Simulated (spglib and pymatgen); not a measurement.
Total pair distribution g(r) of the ideal crystal, all pairs weighted alike, broadened by a Gaussian of σ = 0.08 Å:

(r (Å), g(r)): (2.2, 0.00); (2.3, 0.01); (2.4, 0.29); (2.5, 1.84); (2.6, 3.91); (2.7, 2.42); (2.8, 0.39); (2.9, 0.02); (3.0, 0.21); (3.1, 1.07); (3.2, 1.40); (3.3, 2.18); (3.4, 3.53); (3.5, 2.29); (3.6, 0.99); (3.7, 0.20); (3.8, 0.18); (3.9, 0.20); (4.0, 0.17); (4.1, 0.54); (4.2, 0.74); (4.3, 0.74); (4.4, 1.97); (4.5, 2.67); (4.6, 1.02); (4.7, 0.12); (4.8, 0.00); (4.9, 0.01); (5.0, 0.31); (5.1, 1.71); (5.2, 2.39); (5.3, 0.95); (5.4, 0.18); (5.5, 0.46); (5.6, 1.21); (5.7, 1.21); (5.8, 0.63); (5.9, 0.62); (6.0, 0.81)

Problem. Pick the candidate that matches the pair distribution.
A. HfCuSn, P6₃mc (No. 186), a = b = 4.4475 Å, c = 6.4124 Å, α = β = 90.00°, γ = 120.00°
B. Eu(CuSn)2, C2/m (No. 12), a = 11.1735 Å, b = 4.2903 Å, c = 4.7566 Å, α = γ = 90.00°, β = 108.69°
C. Sr(CuSn)2, C2/m (No. 12), a = 11.3039 Å, b = 4.3119 Å, c = 4.8225 Å, α = γ = 90.00°, β = 108.11°
D. Ce(CuSn)2, P4/nmm, origin choice 1 (No. 129), a = b = 4.4676 Å, c = 10.5724 Å, α = β = γ = 90.00°

Solution. D, Ce(CuSn)2, P4/nmm, origin choice 1 (No. 129), a = b = 4.4676 Å, c = 10.5724 Å, α = β = γ = 90.00°

Other candidates: Eu(CuSn)2, DFT-relaxed, Materials Project mp-1069357; HfCuSn, DFT-relaxed, Materials Project mp-1018713; Sr(CuSn)2, DFT-relaxed, Materials Project mp-1068891.

Structure: Materials Project mp-1080173, relaxed with DFT. (spglib and pymatgen; tolerance 0.01 Å.)
